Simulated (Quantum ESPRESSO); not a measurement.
# Collinear magnetic orders of EuAl2 with Quantum ESPRESSO, part 2 of 2

Wanted: the moments of EuAl2 and the energy of each order that was tried.

Quantum ESPRESSO 7.5; PBE; plane waves with SSSP 1.3 efficiency PBE potentials, no spin-orbit coupling.

So far, absolute magnetization (μB): step 2 (start 1: ferro ++) 14.0; step 3 (start 2: antiferro +−) 13.9.

## Step 5: An input with a fault

As a test, an input with a fault in it is run.

pw.in

```
&CONTROL
  calculation = 'scf'
  prefix = 'pwscf'
  outdir = './tmp'
  pseudo_dir = './pseudo'
  disk_io = 'nowf'
/
&SYSTEM
  ibrav = 0
  nat = 6
  ntyp = 2
  ecutwfc = 50
  ecutrho = 400
  nbnd = 40
  occupations = 'smearing'
  smearing = 'fd'
  degauss = 0.00734986
  starting_magnetization(1) = 0.4118
  starting_magnetization(2) = 0
/
&ELECTRONS
  conv_thr = 1.2d-08
  electron_maxstep = 50
  mixing_beta = 0.3
/
ATOMIC_SPECIES
Eu    151.9640 Eu.paw.z_17.atompaw.wentzcovitch.v1.2.upf
Al     26.9815 Al.pbe-n-kjpaw_psl.1.0.0.UPF
CELL_PARAMETERS angstrom
   0.0000000000    4.0652500000    4.0652500000
   4.0652500000    0.0000000000    4.0652500000
   4.0652500000    4.0652500000    0.0000000000
ATOMIC_POSITIONS crystal
Eu      0.0000000000    0.0000000000    0.0000000000
Eu      0.2500000000    0.2500000000    0.2500000000
Al      0.6250000000    0.6250000000    0.6250000000
Al      0.1250000000    0.6250000000    0.6250000000
Al      0.6250000000    0.6250000000    0.1250000000
Al      0.6250000000    0.1250000000    0.6250000000
K_POINTS automatic
6 6 6 0 0 0
```

On the command line:

```sh
$ OMP_NUM_THREADS=1 mpirun -n 2 pw.x -nk 2 -in pw.in > pw.out
```

The program printed:

```text
[banner, memory and clock lines left out]
Program PWSCF v.7.5 starts

     file Eu.paw.z_17.atompaw.wentzcovitch.v1.2.upf: wavefunction(s)  6S 0P 5D 0D 4F 0F renormalized
     file Al.pbe-n-kjpaw_psl.1.0.0.UPF: wavefunction(s)  3S 3P renormalized
     Message from routine setup:
     using ibrav=0 with symmetry is DISCOURAGED, use correct ibrav instead

     bravais-lattice index     =            0
     lattice parameter (alat)  =      10.8643  a.u.
     unit-cell volume          =     906.7517 (a.u.)^3
     number of atoms/cell      =            6
     number of atomic types    =            2
     number of electrons       =        46.00
     number of Kohn-Sham states=           40
     kinetic-energy cutoff     =      50.0000  Ry
     charge density cutoff     =     400.0000  Ry
     scf convergence threshold =      1.2E-08
     mixing beta               =       0.3000
     number of iterations used =            8  plain     mixing
     Exchange-correlation= SLA  PW   PBX  PBC
                           (   1   4   3   4   0   0   0)

     [... lines left out ...]
     PseudoPot. # 1 for Eu read from file:
     Eu.paw.z_17.atompaw.wentzcovitch.v1.2.upf
     Pseudo is Projector augmented-wave + core cor, Zval = 17.0

     PseudoPot. # 2 for Al read from file:
     Al.pbe-n-kjpaw_psl.1.0.0.UPF
     Pseudo is Projector augmented-wave + core cor, Zval =  3.0

     atomic species   valence    mass     pseudopotential
     Eu               17.00   151.96400     Eu( 1.00)
     Al                3.00    26.98150     Al( 1.00)

     48 Sym. Ops., with inversion, found (24 have fractional translation)

   Cartesian axes

     site n.     atom                  positions (alat units)
         1        Eu     tau(   1) = (   0.0000000   0.0000000   0.0000000  )
         2        Eu     tau(   2) = (   0.3535534   0.3535534   0.3535534  )
         3        Al     tau(   3) = (   0.8838835   0.8838835   0.8838835  )
         4        Al     tau(   4) = (   0.8838835   0.5303301   0.5303301  )
         5        Al     tau(   5) = (   0.5303301   0.5303301   0.8838835  )
         6        Al     tau(   6) = (   0.5303301   0.8838835   0.5303301  )

     number of k points=    16  Fermi-Dirac smearing, width (Ry)=  0.0073

     Dense  grid:   122589 G-vectors     FFT dimensions: (  72,  72,  72)

     Smooth grid:    43407 G-vectors     FFT dimensions: (  60,  60,  60)

     Initial potential from superposition of free atoms

     starting charge      45.9814, renormalised to      46.0000
     Starting wfcs are   80 randomized atomic wfcs
     Checking if some PAW data can be deallocated...

     Self-consistent Calculation

     iteration #  1     ecut=    50.00 Ry     beta= 0.30
     Davidson diagonalization with overlap
     ethr =  1.00E-02,  avg # of iterations =  3.4

     total energy              =   -1434.39031293 Ry
     estimated scf accuracy    <      12.10656265 Ry

     [... further iterations left out ...]

     iteration # 23     ecut=    50.00 Ry     beta= 0.30
     Davidson diagonalization with overlap
     ethr =  5.46E-11,  avg # of iterations =  1.6

     End of self-consistent calculation

     [... lines left out ...]
     the Fermi energy is     9.5018 ev

!    total energy              =   -1442.34871872 Ry
     total all-electron energy =     -3226.919845 Ry
     estimated scf accuracy    <          9.1E-09 Ry
     smearing contrib. (-TS)   =      -0.11842752 Ry
     internal energy E=F+TS    =   -1442.23029121 Ry

     The total energy is F=E-TS. E is the sum of the following terms:
     one-electron contribution =    -211.22381220 Ry
     hartree contribution      =     135.50664915 Ry
     xc contribution           =     -50.58869202 Ry
     ewald contribution        =    -261.77218108 Ry
     one-center paw contrib.   =   -1054.15225506 Ry

     convergence has been achieved in  23 iterations
```

Wall time 3.1 min (2 MPI ranks of Intel Xeon Platinum 8375C at 2.90GHz (Ice Lake), shared host); peak memory 1.4 GiB; 6.2 min of CPU time.

The run converged, but its input is faulty, so its numbers are not to be trusted.

The fault in the input: starting_magnetization without nspin.

## Step 6: The states side by side

An order is kept where moments of 0.15 μB or more survive with the typed signs; meshes match where a doubled cell samples the same k points as the first cell.

Orders:

```csv
start,final state,typed order kept,energy over the lowest (meV a seeded atom),largest site moment (μB),net moment (μB a cell of the first run),mesh matched,CPU time (s)
ferro ++,ferromagnetic,yes,0.921,6.733,13.93,yes,470.3
antiferro +-,antiferromagnetic,yes,0,6.7,0,yes,712.7
no spin polarisation,non-magnetic,-,6388,0,0,yes,435
```

## Step 7: Outcome

| Property | Result |
| --- | --- |
| lowest state found | antiferromagnetic (from antiferro +-) |
| largest site moment | 6.70 μB |
| next state with moments | ferromagnetic, 0.921 meV a seeded atom higher |
| state without moments | 6388 meV a seeded atom higher |

In words: The two lowest states lie so close that the mesh, the smearing, the functional or spin–orbit coupling could swap them. Forming the moments gains more than four times the spread of the orders, as local moments do. The smearing terms TS of the orders run from 122 to 130 meV a seeded atom, so the differences would change at a smaller width: an order with a larger TS is lowered more by the smearing. Only these 3 starts were compared; other wavevectors, canted and longer-period orders were not. The 4f shell is half filled, so the spin-only picture is fair. Without a U the 4f states are treated as itinerant, which they seldom are. Energies are free energies at an electronic temperature of 1160 K, which lowers moments and differences where the moments are itinerant.

[Logs and program files are shortened in this print: banners, set-up blocks, solver, clock and traceback lines can be left out without a mark of their own.]

[Logs are printed without paths, hosts, clocks, repeated set-up lines and the standing remarks that a program may print on its own settings, such as how far it seeks lower states.]

[Hosts, paths, dates, database ids (printed as entryN), source tags and the programs' standing remarks are cut or masked in the printed files.]

[Where a cell is said to come from a database of computed structures, the database is the Materials Project.]
